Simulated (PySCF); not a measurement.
Gas-phase reaction: 4 H3SiOH + C4H8 (isobutene) → 4 H3SiOCH3

Method: PySCF energies (xtb for GFN2) plus ideal-gas RRHO corrections (1 bar). † marks an energy on the PBE0/def2-TZVP geometry and frequencies; other levels use their own. MP2 freezes the core. All species are closed-shell singlets. H3SiOH: computed as isolated molecules; such fragments, hydroxides, amides, oligomers or adducts are transient or little studied in the gas. MP2 isn't extrapolated to the basis-set limit; its ΔH°(298 K) is 124.8 kJ in def2-SVP and 163.7 kJ in def2-TZVPP. The harmonic model lacks anharmonicity and excited electronic states, which grow with temperature; levels with a mode under 35 cm⁻¹ are left out. Internal rotation in H3SiOH, C4H8 (isobutene), H3SiOCH3 is treated as a harmonic vibration of one conformer, which makes the entropy rough.

ΔH° and ΔS° at 298 K: GFN2-xTB -23 kJ, -133 J/K; MP2/def2-TZVPP† 164 kJ, -126 J/K; PBE/def2-SVP 86 kJ, -130 J/K; PBE/def2-TZVP† 130 kJ, -126 J/K; PBE0/def2-QZVP† 141 kJ, -126 J/K.

### Question
With the heat capacities included, give log10 K (1 bar) at 500, 1000, 1400, 1600, 2000 K from GFN2-xTB, MP2/def2-TZVPP†, PBE/def2-SVP, PBE/def2-TZVP†, PBE0/def2-QZVP†.

### Answer
| T (K) | GFN2-xTB | MP2/def2-TZVPP† | PBE/def2-SVP | PBE/def2-TZVP† | PBE0/def2-QZVP† |
|---|---|---|---|---|---|
| 500 | -4.7 | -23.8 | -15.9 | -20.2 | -21.4 |
| 1000 | -6.1 | -15.5 | -11.6 | -13.7 | -14.3 |
| 1400 | -6.4 | -13.1 | -10.3 | -11.8 | -12.2 |
| 1600 | -6.5 | -12.3 | -9.9 | -11.2 | -11.6 |
| 2000 | -6.6 | -11.2 | -9.3 | -10.3 | -10.6 |
